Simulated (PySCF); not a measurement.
Vertical excitations of a molecule C₉H₁₄O₂ from TDA-LC-ωPBE/def2-SVP (PySCF), as energy in eV (oscillator strength): 5.24 (0.000), 6.98 (0.466), 7.79 (0.154), 7.83 (0.006), 8.05 (0.001), 8.13 (0.229). Lowest triplet (TDA): 3.69 eV. Geometry: PBE0-D3(BJ)/def2-SVP. The values are those of a single conformer.

Which structure fits?
A. C=CC(=O)OC1CCCCC1
B. COc1ccc(C(C)(C)C)o1
C. C=CC(C)(C)OC(=O)C(=C)C
D. COc1coc(C(C)(C)C)c1

C, C=CC(C)(C)OC(=O)C(=C)C
